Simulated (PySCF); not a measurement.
B(AsH2)(H)(OMe) (CH₆AsBO), SMILES O(B[AsH2])C. Geometry optimised at PBE-D3(BJ)/def2-SVP. This is a generated structure with no PubChem entry under its InChIKey; it may be hypothetical. The values are those of a single conformer.

Question: Give the equilibrium geometry at PBE-D3(BJ)/def2-SVP (PySCF confirms it by a frequency run) as bond lengths and angles. (The exact figures need the calculation; the answer reports its results.)

Answer: One answer among several that fit: 
Atoms: B1 As2 H3 H4 H5 O6 C7 H8 H9 H10. Bond lengths (Å): B1–As2 2.046, B1–H5 1.225, B1–O6 1.350, As2–H3 1.536, As2–H4 1.536, O6–C7 1.423, C7–H8 1.109, C7–H9 1.109, C7–H10 1.111. Angles (°): As2–B1–H5 120.2, As2–B1–O6 119.0, H5–B1–O6 120.5, B1–As2–H3 95.6, B1–As2–H4 93.4, H3–As2–H4 94.0, B1–O6–C7 122.9, O6–C7–H8 109.0, O6–C7–H9 109.0, O6–C7–H10 111.6, H8–C7–H9 108.4, H8–C7–H10 109.4, H9–C7–H10 109.4.
